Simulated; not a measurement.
Geometry (Å), basis def2-TZVPD:
```xyz
4

Ge    -0.08276     0.53782     0.33166
Cl     1.82798    -0.31650    -0.26016
Cl    -1.66245    -0.72098    -0.47520
H     -0.16581     0.42710     1.88802
```

Output of a run of the program:

```
WARN dft: RAYON_NUM_THREADS=1 ignored (pool sized by the plan → 1); use --threads N
Functional definition: CAM-B3LYP
integrals: 0.11 GiB planned
1057 factors; their error is unknown
integrals: 0.15 GiB planned
272 factors; integrals over basis functions are off by at most 6.5e-5 eV
mean field: 0.91 GiB planned
mean field evaluation 1: about -81571.7155 eV, gradient 4.3e1 eV
mean field evaluation 2: about -81566.4687 eV, gradient 6.8e1 eV
mean field evaluation 4: about -81576.2168 eV, gradient 2.0e0 eV
mean field evaluation 8: about -81576.2269 eV, gradient 1.5e-1 eV
mean field evaluation 16: about -81576.4419 eV, gradient 1.9e-4 eV
mean field -81576.44186611 eV, -2997.8789440814 hartree, gradient 7.5e-5 eV, S^2 0.000000; 0 other end points of the search recorded, 0 dependent functions left out
reference -81576.44199217 eV, -2997.8789487138 hartree; 33, 33 occupied and 122, 122 virtual orbitals, 1057 factors
Total energy: -81576.44199217 eV, -2997.8789487138 hartree
```

Question: Write an input that produces this run.

Answer: One answer among several that fit: 
Input for the program:
```yaml
crystal:
  periodic: [false, false, false]
  atoms:
    - {symbol: Ge, position_ang: [-0.08275598, 0.53781547, 0.33165785]}
    - {symbol: Cl, position_ang: [1.82797786, -0.31650379, -0.26015654]}
    - {symbol: Cl, position_ang: [-1.66244819, -0.72097814, -0.47520065]}
    - {symbol: H, position_ang: [-0.16581297, 0.42709784, 1.88802085]}
basis:
  gaussian:
    orbitals: def2-TZVPD
hamiltonian:
  xc: {name: CAM-B3LYP}
total_charge: 1
```
